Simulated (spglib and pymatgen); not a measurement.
Space group C2/c (No. 15); a = 25.7997 Å, b = 7.9273 Å, c = 12.8015 Å, α = 90.00°, β = 99.43°, γ = 90.00°

```json
[
 {"atom": "Rb", "site": "8f", "symmetry": "1", "x": "0.4483", "y": "0.2563", "z": "0.0640"},
 {"atom": "Rb", "site": "8f", "symmetry": "1", "x": "0.3459", "y": "0.1834", "z": "0.3547"},
 {"atom": "Rb", "site": "8f", "symmetry": "1", "x": "0.1623", "y": "0.1842", "z": "0.3021"},
 {"atom": "Dy", "site": "4e", "symmetry": "2", "x": "0.0000", "y": "0.2072", "z": "0.2500"},
 {"atom": "Dy", "site": "4c", "symmetry": "-1", "x": "0.2500", "y": "0.2500", "z": "0.0000"},
 {"atom": "Cl", "site": "8f", "symmetry": "1", "x": "0.3286", "y": "0.0483", "z": "0.0784"},
 {"atom": "Cl", "site": "8f", "symmetry": "1", "x": "0.0608", "y": "0.4317", "z": "0.1782"},
 {"atom": "Cl", "site": "8f", "symmetry": "1", "x": "0.1769", "y": "0.0355", "z": "0.0339"},
 {"atom": "Cl", "site": "8f", "symmetry": "1", "x": "0.0607", "y": "0.0420", "z": "0.7022"},
 {"atom": "Cl", "site": "8f", "symmetry": "1", "x": "0.0569", "y": "0.2157", "z": "0.4385"},
 {"atom": "Cl", "site": "8f", "symmetry": "1", "x": "0.2499", "y": "0.3865", "z": "0.1889"}
]
```

Problem. Compute the powder pattern for Co Kα radiation (λ = 1.79026 Å).

Solution. Simulated powder pattern, Co Kα, λ = 1.79026 Å (kinematic, ideal powder, no thermal factors, no anomalous dispersion; the 30 strongest lines at most, above 1 %, up to 2θ = 90°):

```csv
2θ (°),I/Imax (%),hkl
16.17,11,(400)
16.19,43,(111)
16.97,13,(-2 0 2)
18.72,31,(-3 1 1)
24.39,12,(-5 1 1)
26.10,32,(020)
26.56,77,(511)
27.08,25,(-6 0 2)
27.56,100,(-1 1 3)
31.28,13,(-7 1 1)
35.14,18,(-1 1 4)
36.03,26,(-6 2 1)
36.37,21,(422)
37.09,12,(513)
37.14,9.6,(-7 1 3)
37.90,13,(621)
37.97,71,(-6 2 2)
39.33,30,(404)
41.18,19,(10 0 0)
41.48,11,(622)
43.02,11,(-1 3 2)
46.34,13,(531)
46.96,14,(-1 3 3)
47.82,14,(424)
48.76,23,(-7 1 5)
49.41,10,(10 2 0)+(-7 3 1)
49.61,12,(-2 0 6)
49.98,9.2,(-10 2 2)+(333)
54.41,9.7,(041)
56.91,23,(-2 2 6)
```

The structure is the DFT-relaxed one (GGA, GGA+U or r2SCAN) of Materials Project entry mp-1209428. Analysis: spglib and pymatgen, 0.01 Å.
